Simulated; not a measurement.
Some atoms of an NVE trajectory of AlN (zinc blende; a metastable form), cell Al32N32, started from the crystal [in the run: it stayed crystalline; mean temperature 2126 K (target 2100 K); density 3.03 g/cm³, volume +7 % from the start crystal's; mean pressure -1.2 GPa against a target of 0; under uneven stress (diagonal components 0.7 GPa apart)]; time step 1.0 fs, velocity Verlet. Computed with PBE (plane waves, PAW). On the run's last frame a denser k-mesh moved the forces by 0.029 eV/Å rms, the static pressure by 0.26 GPa and the free energy by -14 meV/atom, which is about how far such values are converged.

```
atom  mass (u)                 x y z (Å)                       v (Å/fs)                 F (eV/Å)
----  --------  ------------------------  -----------------------------  -----------------------
Al7     26.982  2.87062 -0.88423 2.11343  -0.011444 -0.009201 -0.012565   -0.7373 -0.2695 0.3951
N12     14.007   3.83036 2.60103 7.55649     0.000891 0.002994 0.001802    -1.9120 1.7022 2.4420
Al14    26.982   0.63307 1.19106 6.59245  -0.001528 -0.001593 -0.004763    -1.1557 2.3017 0.1974
Al32    26.982   2.76082 6.05573 4.46837    0.002448 0.007074 -0.004691  -0.5014 -1.6508 -3.6976
N35     14.007   8.22420 0.41914 0.94102     0.019675 0.001389 0.009085    1.0792 -1.0685 0.9961
N59     14.007   8.29216 4.58370 5.42695   -0.003511 0.003891 -0.014050    0.9269 2.6854 -1.7048
```

**Question.** Give their positions one step later.

**Answer.** x' = x + vΔt + FΔt²/(2m), with 1 eV/(Å·u) = 0.0096485 Å/fs².
```tsv
atom	x' y' z' (Å)
Al7	2.85904 -0.89348 2.10094
N12	3.83059 2.60461 7.55914
Al14	0.63133 1.18988 6.58773
Al32	2.76318 6.06251 4.46302
N35	8.24425 0.42016 0.95045
N59	8.28896 4.58852 5.41232
```
